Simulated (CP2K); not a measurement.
Consider phenylacetylene at its PBE geometry (Å).

```xyz
14

C     2.2280    1.9097    1.6608
C     1.4232    1.2221    1.0637
C     0.4818    0.4134    0.3605
C    -0.0455    0.8414   -0.8758
C    -0.9664    0.0483   -1.5594
C    -1.3755   -1.1792   -1.0265
C    -0.8563   -1.6117    0.1987
C     0.0639   -0.8252    0.8907
H     2.9352    2.5144    2.1878
H     0.2758    1.7973   -1.2874
H    -1.3677    0.3895   -2.5137
H    -2.0960   -1.7960   -1.5634
H    -1.1717   -2.5667    0.6191
H     0.4713   -1.1574    1.8447
```

Method: CP2K XAS_TDP, all-electron GAPW, PBEh(45%), aug-cc-pVDZ, TDA, GW2X-corrected core level, no relativity.

Question: Predict the bright core excitations at the C K edge.

Leading lines: C1 287.36 eV, C2 287.59 eV, C3 287.24 eV, C4 286.94 eV, C5 287.20 eV and C6 286.89 eV. The leading line of an atom is its first one with 35 % of the strongest within 2.5 eV of its lowest line over the strength cut. Core ionisation energies at this level: C4 292.12, C6 292.04, C3 292.38, C5 292.10, C1 291.92 and C2 292.07 eV.

The first six lines of each atom with a strength over 0.0015:

| atom | energy (eV) | states | strength, one atom | above the computed threshold |
| --- | --- | --- | --- | --- |
| C1 (bonded to C and H) | 287.36 | 1 | 0.0405 |  |
|  | 288.02 | 1 | 0.0473 |  |
|  | 290.20 | 1 | 0.0051 |  |
|  | 290.82 | 1 | 0.0051 |  |
|  | 291.22 | 1 | 0.0029 |  |
|  | 291.72 | 1 | 0.0095 |  |
| C2 (bonded to 2 C) | 287.59 | 1 | 0.0309 |  |
|  | 287.99 | 1 | 0.0521 |  |
|  | 290.60 | 1 | 0.0249 |  |
|  | 292.32 | 1 | 0.0020 | yes |
|  | 293.57 | 1 | 0.0019 | yes |
|  | 293.81 | 1 | 0.0020 | yes |
| C3 (bonded to 3 C) | 287.24 | 1 | 0.0436 |  |
|  | 290.97 | 1 | 0.0017 |  |
|  | 291.71 | 1 | 0.0106 |  |
|  | 292.15 | 1 | 0.0019 |  |
|  | 293.36 | 1 | 0.0027 | yes |
|  | 293.37 | 1 | 0.0038 | yes |
| C4 (bonded to 2 C and H), 2 alike | 286.94 | 1 | 0.0510 |  |
|  | 290.29 | 1 | 0.0106 |  |
|  | 291.22 | 1 | 0.0038 |  |
|  | 291.52 | 1 | 0.0017 |  |
|  | 291.82 | 1 | 0.0028 |  |
|  | 291.90 | 2 | 0.0033 |  |
| C5 (bonded to 2 C and H), 2 alike | 287.20 | 1 | 0.0509 |  |
|  | 290.11 | 1 | 0.0109 |  |
|  | 291.19 | 1 | 0.0015 |  |
|  | 291.82 | 2 | 0.0063 |  |
|  | 292.29 | 1 | 0.0030 | yes |
|  | 292.89 | 1 | 0.0067 | yes |
| C6 (bonded to 2 C and H) | 286.89 | 1 | 0.0497 |  |
|  | 290.03 | 1 | 0.0107 |  |
|  | 291.22 | 1 | 0.0029 |  |
|  | 291.75 | 1 | 0.0059 |  |
|  | 291.83 | 1 | 0.0016 |  |
|  | 292.16 | 1 | 0.0035 | yes |

Lines are vertical, at one geometry, with no vibrational structure. GW2X ionisation energies and lines can be off by 1 to 2 eV either way, and a good line position may hide errors that cancel. These values hold no scalar relativity, about 0.1 eV for C 1s. Rydberg lines, and the discretised continuum above threshold, depend on the basis and the box.

The run (CP2K, core-level spectrum, PBEh(45%), all-electron, C8H6, 14 atoms, basis aug-cc-pVDZ) took 56 s on 2 threads of Arm Neoverse V2, shared host.

[Banner, clock and machine lines of the logs are left out without a mark of their own.]

[Logs are printed without paths, hosts, clocks, repeated set-up lines and the standing remarks that a program may print on its own settings, such as how far it seeks lower states.]

[Hosts, paths, dates, database ids (printed as entryN), source tags and the programs' standing remarks are cut or masked in the printed files.]
